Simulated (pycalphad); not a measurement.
Source of the numbers: pycalphad with the COST 507 light-alloy database (1999); pressure 1 atm. These are 1990s assessments: newer ones move some temperatures and phases. Phase fractions are per mole of atoms.

Problem. Give the equilibrium state of Zn-3.04Al (at.%) at 590 K.

Solution. HCP_ZN, fraction 0.973, with 2.1 Al at.%; FCC_A1, fraction 0.027, with 36.6 Al at.%.

Problem. Give the equilibrium state of Zn-3.04Al (at.%) at 670 K.

Solution. HCP_ZN, fraction 0.746, with 1.9 Al at.%; LIQUID, fraction 0.254, with 6.5 Al at.%.

FCC_A1 is fcc; HCP_ZN is hcp (Zn).
